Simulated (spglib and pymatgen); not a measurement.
# Al2Ge(O2F)2 structure problem

```cif
data_Al8F8Ge4O16
_chemical_formula_sum 'Al8 Ge4 O16 F8'
_space_group_name_H-M_alt 'Pnma'
_space_group_IT_number 62
_space_group_name_Hall '-P 2ac 2n'
_cell_length_a 9.08740
_cell_length_b 8.63171
_cell_length_c 4.81793
_cell_angle_alpha 90.000
_cell_angle_beta 90.000
_cell_angle_gamma 90.000
loop_
_atom_site_label
_atom_site_type_symbol
_atom_site_symmetry_multiplicity
_atom_site_Wyckoff_symbol
_atom_site_fract_x
_atom_site_fract_y
_atom_site_fract_z
_atom_site_occupancy
Al1 Al 8 d 0.13103 0.08219 0.59364 1
Ge1 Ge 4 c 0.44001 0.25000 0.39933 1
O1 O 8 d 0.49088 0.08406 0.20411 1
O2 O 4 c 0.24623 0.25000 0.45872 1
O3 O 4 c 0.03544 0.25000 0.78034 1
F1 F 8 d 0.24918 0.55254 0.39568 1
```

**Question.** Compute the powder pattern for Cu Kα radiation (λ = 1.54184 Å).

**Answer.** Simulated powder pattern, Cu Kα, λ = 1.54184 Å (kinematic, ideal powder, no thermal factors, no anomalous dispersion; the 30 strongest lines at most, above 1 %, up to 2θ = 90°):

```json
[
 {"2θ (°)": "19.54", "I/Imax (%)": "20", "hkl": "(200)"},
 {"2θ (°)": "20.58", "I/Imax (%)": "9.6", "hkl": "(020)"},
 {"2θ (°)": "21.12", "I/Imax (%)": "11", "hkl": "(011)"},
 {"2θ (°)": "23.30", "I/Imax (%)": "57", "hkl": "(111)"},
 {"2θ (°)": "26.97", "I/Imax (%)": "51", "hkl": "(201)"},
 {"2θ (°)": "28.52", "I/Imax (%)": "42", "hkl": "(220)"},
 {"2θ (°)": "28.92", "I/Imax (%)": "24", "hkl": "(211)"},
 {"2θ (°)": "29.47", "I/Imax (%)": "100", "hkl": "(121)"},
 {"2θ (°)": "34.99", "I/Imax (%)": "15", "hkl": "(301)"},
 {"2θ (°)": "36.37", "I/Imax (%)": "11", "hkl": "(031)"},
 {"2θ (°)": "36.55", "I/Imax (%)": "32", "hkl": "(311)"},
 {"2θ (°)": "36.98", "I/Imax (%)": "37", "hkl": "(230)"},
 {"2θ (°)": "37.74", "I/Imax (%)": "7.7", "hkl": "(131)"},
 {"2θ (°)": "40.11", "I/Imax (%)": "32", "hkl": "(112)"},
 {"2θ (°)": "41.08", "I/Imax (%)": "16", "hkl": "(410)"},
 {"2θ (°)": "41.61", "I/Imax (%)": "8.4", "hkl": "(231)"},
 {"2θ (°)": "41.86", "I/Imax (%)": "8.3", "hkl": "(040)"},
 {"2θ (°)": "44.07", "I/Imax (%)": "9.0", "hkl": "(401)"},
 {"2θ (°)": "47.22", "I/Imax (%)": "25", "hkl": "(141)"},
 {"2θ (°)": "49.10", "I/Imax (%)": "11", "hkl": "(421)"},
 {"2θ (°)": "53.00", "I/Imax (%)": "33", "hkl": "(322)"},
 {"2θ (°)": "58.30", "I/Imax (%)": "7.9", "hkl": "(142)"},
 {"2θ (°)": "58.53", "I/Imax (%)": "14", "hkl": "(332)"},
 {"2θ (°)": "61.21", "I/Imax (%)": "8.3", "hkl": "(203)"},
 {"2θ (°)": "63.55", "I/Imax (%)": "28", "hkl": "(531)"},
 {"2θ (°)": "64.19", "I/Imax (%)": "18", "hkl": "(502)"},
 {"2θ (°)": "64.81", "I/Imax (%)": "15", "hkl": "(060)"},
 {"2θ (°)": "65.14", "I/Imax (%)": "10", "hkl": "(351)"},
 {"2θ (°)": "66.70", "I/Imax (%)": "25", "hkl": "(033)"},
 {"2θ (°)": "75.82", "I/Imax (%)": "8.0", "hkl": "(423)+(361)"}
]
```

The structure is the DFT-relaxed one (GGA, GGA+U or r2SCAN) of Materials Project entry mp-561437. By spglib and pymatgen, symprec 0.01 Å.
